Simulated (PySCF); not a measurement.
Precursor series Ta F-CH3. All species are isolated molecules in the gas phase.

The HOMO from two functionals at the same geometries (PBE-D3(BJ)/def2-SVP), both in PySCF: PBE-D3(BJ)/def2-TZVP and TPSSh-D3(BJ)/def2-TZVP. 

| species | PBE-D3(BJ)/def2-TZVP (eV) |
|---|---|
| 0 of 5 F replaced by CH3 | -10.17 |
| 1 of 5 F replaced by CH3 ([Ta(F)4(CH3)]) | -8.30 |
| 3 of 5 F replaced by CH3 | -6.58 |
| 4 of 5 F replaced by CH3 ([Ta(F)(CH3)4]) | -6.20 |
| 5 of 5 F replaced by CH3 ([Ta(CH3)5]) | -5.91 |

Problem. What does TPSSh-D3(BJ)/def2-TZVP give for each?

Solution. 
- 0 of 5 F replaced by CH3: -11.12
- 1 of 5 F replaced by CH3 ([Ta(F)4(CH3)]): -8.95
- 3 of 5 F replaced by CH3: -7.18
- 4 of 5 F replaced by CH3 ([Ta(F)(CH3)4]): -6.79
- 5 of 5 F replaced by CH3 ([Ta(CH3)5]): -6.50
Over these rows, drawn at random from the members with no instability flagged (it was tested for open shells, ions and some series alone), PBE minus TPSSh-D3(BJ): mean +0.67 eV, from +0.58 eV to +0.95 eV.
